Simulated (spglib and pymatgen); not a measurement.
Space group Pm-3m (No. 221); a = b = c = 3.1423 Å, α = β = γ = 90.00°

```csv
atom,site,symmetry,x,y,z
Zn,1b,m-3m,0.5000,0.5000,0.5000
Ag,1a,m-3m,0.0000,0.0000,0.0000
```

Question: What layers does a cut along (001) meet, and what is the surface unit cell?

Answer: Surface mesh 3.142 Å × 3.142 Å, angle 90.0°, area 9.87 Å². The stacking repeats (up to a lateral shift) every 3.142 Å. Layers (atoms within 0.1 Å grouped), per mesh:

```json
[
 {"layer": "1", "height (Å)": "0.00", "atoms": "Ag", "gap to next (Å)": "1.57"},
 {"layer": "2", "height (Å)": "1.57", "atoms": "Zn", "gap to next (Å)": "1.57"}
]
```

The structure is the DFT-relaxed one (GGA, GGA+U or r2SCAN) of Materials Project entry mp-1912. Worked out with spglib and pymatgen to 0.01 Å.
